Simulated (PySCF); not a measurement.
Gas-phase reaction: 3 C₂H₂ (acetylene) + 5 H₂ = 2 C₃H₈

Computed with PySCF and rigid-rotor harmonic-oscillator thermochemistry at 1 bar. Table values come from the NASA 1993 polynomials. † marks an energy on the PBE0/def2-TZVP geometry and frequencies. CCSD(T) freezes the core. All species are closed-shell singlets. CCSD(T) isn't extrapolated to the basis-set limit.

PBE0/def2-SVP† gives ΔH°(298 K) = -1106.7 kJ.

### Question
What does CCSD(T)/def2-TZVPP† give, and where does the table lie?

### Answer
CCSD(T)/def2-TZVPP†: -904.4 kJ. Table: -894.0 kJ.
